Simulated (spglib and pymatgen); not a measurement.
Input:

```yaml
crystal:
  lattice:
    - [4.38316, 0.00000, 0.00000]
    - [0.00000, 4.38316, 0.00000]
    - [0.00000, 0.00000, 9.32994]
  atoms:
    - { symbol: Tb, position: [0.00000, 0.50000, 0.74052] }
    - { symbol: Tb, position: [0.50000, 0.00000, 0.25948] }
    - { symbol: Ni, position: [0.50000, 0.50000, 0.50000] }
    - { symbol: Ni, position: [0.00000, 0.00000, 0.50000] }
    - { symbol: Sb, position: [0.50000, 0.50000, 0.00000] }
    - { symbol: Sb, position: [0.00000, 0.00000, 0.00000] }
    - { symbol: Sb, position: [0.00000, 0.50000, 0.35980] }
    - { symbol: Sb, position: [0.50000, 0.00000, 0.64020] }
```

Problem. Reduce this cell to its standard setting and name the space group.

Solution. Tetragonal, point group 4/mmm, Pearson symbol tP8; the primitive cell holds 8 atoms. Sites, in one of the equivalent choices of origin:

Space group P4/nmm, origin choice 1 (No. 129); a = b = 4.383 Å, c = 9.330 Å, α = β = γ = 90.00°

```json
[
 {"atom": "Tb", "site": "2c", "symmetry": "4mm", "x": "0.5000", "y": "0.0000", "z": "0.2595"},
 {"atom": "Ni", "site": "2b", "symmetry": "-4m2", "x": "0.5000", "y": "0.5000", "z": "0.5000"},
 {"atom": "Sb", "site": "2a", "symmetry": "-4m2", "x": "0.0000", "y": "0.0000", "z": "0.0000"},
 {"atom": "Sb", "site": "2c", "symmetry": "4mm", "x": "0.0000", "y": "0.5000", "z": "0.3598"}
]
```

Coordinates from mp-1079028 of the Materials Project (computed, not measured). By spglib and pymatgen, symprec 0.01 Å.
